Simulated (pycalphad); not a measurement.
CALPHAD calculation (pycalphad, COST 507 light-alloy database (1999)), 1 atm. No gas phase is included, though pure Al would boil below 2777 °C. These are 1990s assessments: newer ones move some temperatures and phases. Kinetics are ignored, which matters at the lower temperatures.

Problem. How does the equilibrium phase assembly of Ta-0.2603Al (wt.%) change on cooling from 2777 °C to 227 °C?

Solution. 
```json
[
 {"T (°C)": "2770.6", "phases above": "BCC_A2 + LIQUID", "phases below": "BCC_A2"},
 {"T (°C)": "824.0", "phases above": "BCC_A2", "phases below": "BCC_A2 + SIGMA"}
]
```
Changes were sought between steps of 75 K, so a narrower field can be missed. At the top of the range, 2777 °C, the alloy is not yet fully liquid: it holds BCC_A2 + LIQUID.

Database names, with the compositions (at.%) that they take in these runs: SIGMA: Ta 73 Al 27. BCC_A2 is bcc.
